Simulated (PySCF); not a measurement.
Gas-phase reaction: InCl₃ + 3 H → InH₃ + 3 Cl

Energies from PySCF (xtb for GFN2), thermal terms from the rigid-rotor harmonic-oscillator model, ideal gas at 1 bar. † marks an energy on the PBE0/def2-TZVP geometry and frequencies; other levels use their own. CCSD(T) freezes the core. Open shells (unrestricted): H (multiplicity 2), Cl (multiplicity 2, electronic degeneracy 6); the rest are closed-shell singlets. GFN2 has no spin-polarisation term. Spin-orbit splitting is ignored; it lowers the true energy and changes the entropy of Cl. B3LYP is the form with VWN-RPA correlation. In: scalar-relativistic def2 core potential, no spin-orbit coupling. InH₃: computed as isolated molecules; such fragments, hydroxides, amides, oligomers or adducts are transient or little studied in the gas. CCSD(T) isn't extrapolated to the basis-set limit; its ΔH°(298 K) is 240.3 kJ in def2-SVP and 257.7 kJ in def2-TZVPP. The harmonic model lacks anharmonicity and excited electronic states, which grow with temperature; levels with a mode under 35 cm⁻¹ are left out. Soft modes under 120 cm⁻¹ make the harmonic entropy rough for InCl₃.

ΔH° and ΔS° at 298 K: B3LYP/def2-TZVP† 236 kJ, 49 J/K; BLYP/def2-TZVP† 241 kJ, 49 J/K; CCSD(T)/def2-SVP† 240 kJ, 49 J/K; GFN2-xTB 191 kJ, 41 J/K; M06-2X/def2-TZVP† 331 kJ, 49 J/K; PBE/def2-SVP 325 kJ, 47 J/K.

Problem. With the heat capacities included, give log10 K (1 bar) at 600, 800, 1400, 2000, 2500 K from B3LYP/def2-TZVP†, BLYP/def2-TZVP†, CCSD(T)/def2-SVP†, GFN2-xTB, M06-2X/def2-TZVP†, PBE/def2-SVP.

Solution. 
```csv
T (K),B3LYP/def2-TZVP†,BLYP/def2-TZVP†,CCSD(T)/def2-SVP†,GFN2-xTB,M06-2X/def2-TZVP†,PBE/def2-SVP
600,-18.3,-18.7,-18.7,-14.8,-26.6,-26.1
800,-13.4,-13.7,-13.6,-10.8,-19.6,-19.3
1400,-7.2,-7.3,-7.3,-5.8,-10.7,-10.5
2000,-4.7,-4.8,-4.8,-3.9,-7.2,-7.1
2500,-3.6,-3.7,-3.7,-3.0,-5.6,-5.5
```
